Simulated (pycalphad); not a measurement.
An equivalent pycalphad script:

```python
from pycalphad import Database, equilibrium, calculate, variables as v
import numpy as np
db = Database('COST507.tdb')
comps = ['AL', 'MG', 'MN', 'VA']
phases = ['AL11MN4', 'AL12MN', 'AL4MN', 'AL6MN', 'AL8MN5_D810', 'ALMGMN_T', 'ALMG_BETA', 'ALMG_EPS', 'ALMG_GAMMA', 'BCC_A2', 'CBCC_A12', 'CUB_A13', 'FCC_A1', 'HCP_A3', 'LIQUID']
eq = equilibrium(db, comps, phases, {v.X('MG'): 0.045, v.X('MN'): 0.1417, v.T: np.arange(1650, 349, -25), v.P: 101325, v.N: 1}, output=['HM', 'SM'])
```

All values are pycalphad results on the COST 507 light-alloy database (1999) (1 atm), not direct measurements. No gas phase is included, though pure Mg would boil below 1377 °C. The database dates from 1999; later assessments differ in places, in temperatures and in the compounds included. Amounts are mole fractions of atoms. Kinetics are ignored, which matters at the lower temperatures.

Results at three of the temperatures:

```
T = 1125.00 K, P = 101325 Pa, N = 1 mol of atoms
G = -62557 J/mol, H = 16180 J/mol, S = 69.99 J/(mol K)  (SER reference)
chemical potentials (J/mol): Al -54576, Mg -75788, Mn -104162
phase             fraction      x(Al)      x(Mg)      x(Mn)
AL4MN               0.5671     0.8000       none     0.2000
LIQUID              0.4329     0.8307     0.1039     0.0653
```

```
T = 700.00 K, P = 101325 Pa, N = 1 mol of atoms
G = -37798 J/mol, H = -5787 J/mol, S = 45.73 J/(mol K)  (SER reference)
chemical potentials (J/mol): Al -28871, Mg -31112, Mn -91158
phase             fraction      x(Al)      x(Mg)      x(Mn)
AL6MN               0.7282     0.8571       none     0.1429
AL4MN               0.1884     0.8000       none     0.2000
ALMG_GAMMA          0.0835     0.4608     0.5392       none
```

```
T = 550.00 K, P = 101325 Pa, N = 1 mol of atoms
G = -31461 J/mol, H = -10247 J/mol, S = 38.57 J/(mol K)  (SER reference)
chemical potentials (J/mol): Al -23495, Mg -21017, Mn -80501
phase             fraction      x(Al)      x(Mg)      x(Mn)
AL6MN               0.7491     0.8571       none     0.1429
AL4MN               0.1734     0.8000       none     0.2000
ALMG_GAMMA          0.0775     0.4191     0.5809       none
```

Changes of the phase set, refined by bisection:

| T (°C) | phases above | phases below |
|---|---|---|
| 938.5 | LIQUID | AL11MN4 + LIQUID |
| 887.2 | AL11MN4 + LIQUID | AL11MN4 + AL4MN + LIQUID |
| 874.7 | AL11MN4 + AL4MN + LIQUID | AL4MN + LIQUID |
| 653.9 | AL4MN + LIQUID | AL4MN + AL6MN + LIQUID |
| 461 ± 3 | AL4MN + AL6MN + LIQUID | AL4MN + AL6MN + ALMG_GAMMA |
| 219.3 | AL4MN + AL6MN + ALMG_GAMMA | AL4MN + AL6MN + HCP_A3 |
| 107.8 | AL4MN + AL6MN + HCP_A3 | AL11MN4 + AL6MN + HCP_A3 |

Database names, with the compositions (at.%) that they take in these runs: AL11MN4: Al 73 Mn 27; AL4MN: Al 80 Mn 20; AL6MN: Al 86 Mn 14; ALMG_GAMMA: Mg 53-59 Al 41-47. HCP_A3 is hcp. An entry "none" or "no" means that the model of the phase leaves that element out.
